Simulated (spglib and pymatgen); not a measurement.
In₂Pt₂O₇ structure problem

```cif
data_In16O56Pt16
_chemical_formula_sum 'In16 Pt16 O56'
_space_group_name_H-M_alt 'Fd-3m :1'
_space_group_IT_number 227
_space_group_name_Hall 'F 4d 2 3 -1d'
_cell_length_a 10.01114
_cell_length_b 10.01114
_cell_length_c 10.01114
_cell_angle_alpha 90.000
_cell_angle_beta 90.000
_cell_angle_gamma 90.000
loop_
_atom_site_label
_atom_site_type_symbol
_atom_site_symmetry_multiplicity
_atom_site_Wyckoff_symbol
_atom_site_fract_x
_atom_site_fract_y
_atom_site_fract_z
_atom_site_occupancy
In1 In 16 d 0.62500 0.62500 0.62500 1
Pt1 Pt 16 c 0.12500 0.12500 0.12500 1
O1 O 8 b 0.50000 0.50000 0.50000 1
O2 O 48 f 0.00000 0.00000 0.21792 1
```

Problem. Which lines does a powder of this crystal give with Co Kα radiation (λ = 1.79026 Å)?

Solution. Simulated powder pattern, Co Kα, λ = 1.79026 Å (kinematic, ideal powder, no thermal factors, no anomalous dispersion; the 30 strongest lines at most, above 1 %, up to 2θ = 90°):

| 2θ (°) | d (Å) | I/Imax (%) | hkl |
|---|---|---|---|
| 17.82 | 5.780 | 8.2 | (111) |
| 34.50 | 3.018 | 7.6 | (311) |
| 36.09 | 2.890 | 100 | (222) |
| 41.91 | 2.503 | 35 | (400) |
| 55.37 | 1.927 | 2.3 | (333)+(511) |
| 60.77 | 1.770 | 44 | (440) |
| 63.87 | 1.692 | 2.1 | (531) |
| 71.79 | 1.527 | 1.1 | (533) |
| 72.75 | 1.509 | 42 | (622) |
| 76.56 | 1.445 | 9.8 | (444) |
| 79.37 | 1.402 | 1.4 | (551)+(711) |
| 86.75 | 1.303 | 2.4 | (731)+(553) |

The structure is the DFT-relaxed one (GGA, GGA+U or r2SCAN) of Materials Project entry mp-755116. By spglib and pymatgen, symprec 0.01 Å.
